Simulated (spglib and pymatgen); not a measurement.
Space group P6/mmm (No. 191); a = 5.439 Å, b = 5.439 Å, c = 3.011 Å, α = 90.00°, β = 90.00°, γ = 120.00°

```json
[
 {"atom": "Lu", "site": "1a", "symmetry": "6/mmm", "x": "0.0000", "y": "0.0000", "z": "0.0000"},
 {"atom": "B", "site": "2c", "symmetry": "-6m2", "x": "0.3333", "y": "0.6667", "z": "0.0000"},
 {"atom": "Ru", "site": "3g", "symmetry": "mmm", "x": "0.5000", "y": "0.5000", "z": "0.5000"}
]
```

Do the factor-group analysis of the Γ-point phonons.

Point group 6/mmm, 6 atoms in the primitive cell, 18 modes. Γ = B1g + E2g + 3A2u + B1u + B2u + 4E1u + E2u. Acoustic: A2u + E1u. IR active: 2A2u + 3E1u. Raman active: E2g. Silent: B1g + B1u + B2u + E2u. (Labels as in phonopy's character tables, standard setting.)

State what symmetry allows for the dielectric, piezoelectric and elastic tensors.


```
Quantity                                                                                Value
------------------------  -------------------------------------------------------------------
Point group                                                                             6/mmm
Centre of inversion                                                                       yes
Chiral (Sohncke) group                                                                     no
Spontaneous polarisation                                                            forbidden
Dielectric tensor                                       2 independent; non-zero ε11, ε22, ε33
Piezoelectric tensor                                                                 all zero
Elastic tensor            5 independent; non-zero C11, C12, C13, C22, C23, C33, C44, C55, C66
```

(Cartesian frame: a along x, b in the xy plane; Voigt indices.)

Structure: Materials Project mp-5578, relaxed with DFT. Analysis: spglib and pymatgen, 0.01 Å.
